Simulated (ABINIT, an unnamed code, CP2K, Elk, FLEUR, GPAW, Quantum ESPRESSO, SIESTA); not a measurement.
Be2C (Fm-3m, 3 atoms in the cell) computed with different codes at matched settings

Self-consistent single point.

```
Be2C
1.0
    0.00000     2.17000     2.17000
    2.17000     0.00000     2.17000
    2.17000     2.17000     0.00000
Be C
2 1
Direct
  0.25000   0.25000   0.25000
  0.75000   0.75000   0.75000
  0.00000   0.00000   0.00000
```

Shared settings, as the unnamed code writes them: kpoints.mp_grid.grid = 7 7 7; scf.occupations.method = fermi_dirac; scf.occupations.width = 0.05 eV. Potentials and cutoffs stand in the table.

```csv
code,model,pressure (GPa),gap on the mesh (eV),cutoff
ABINIT,"LDA (PW92), norm-conserving pseudopotentials (PseudoDojo nc-sr-04 LDA standard)",-9.66,1.420,44 Ha
SIESTA,"LDA PW92, numerical atomic orbitals TZP, PseudoDojo LDA standard norm-conserving potentials (rewritten from UPF to PSML)",-7.19,1.458,grid 350 Ry
unnamed code,"LDA (PW92), default PAW files made with PBE",-10.30,1.413,default
Quantum ESPRESSO,"LDA (PZ), GBRV 1.5 ultrasoft (LDA) pseudopotentials",-10.31,1.411,40 Ry
Elk,"LDA (PW92), all-electron FP-LAPW, Elk's shipped species files, APW+lo basis with extra local orbitals",–,1.409,rgkmax 7.5
FLEUR,"LDA (Perdew-Zunger), all-electron FLAPW (FLEUR), scalar-relativistic valence",–,1.422,Kmax 3.6 1/bohr
CP2K,"LDA (Pade form), GPW, DZVP-MOLOPT-SR-GTH basis, GTH-PADE potentials (GTH_POTENTIALS)",-11.82,2.717,grid 600 Ry
GPAW,"LDA (Perdew-Wang 92), GPAW PAW datasets LDA (gpaw-data 1.0.1)",–,1.417,950 eV
```

A dash marks a value that a program does not give, or that is left out as unsure.

Gaps are read on the mesh.

The spread over the programs that give each value: pressure within 4.63 GPa; gap on the mesh within 1.308 eV.

SIESTA and CP2K use small atom-centred bases, whose incompleteness enters pressures, forces and empty levels differently from a plane-wave cutoff. Elk and FLEUR treat all electrons, but the usual bases taken here (sphere radii, linearisation, local orbitals, empty states) were not tested for convergence, so the values are no reference for the others. The unnamed code's pressure is given at a fixed set of plane waves, as the other plane-wave codes print theirs; with its correction for the finite basis it is -9.95 GPa (the shift of 0.35 GPa shows how far the cutoff is from converged). The pressure of GPAW is left out: its cutoff lies under the one at which its stress was checked. The same LDA comes in different parametrisations, which differ slightly. In the pressure, SIESTA (by 3.11) and CP2K (by 1.52) lie more than 1 GPa from the median of the plane-wave programs. In the gap, CP2K (by 1.302) lies more than 0.12 eV from the median of the plane-wave programs.

The starting cell has typed, rounded lattice constants, without a prior relaxation at this level.

Keys are those of the unnamed code.
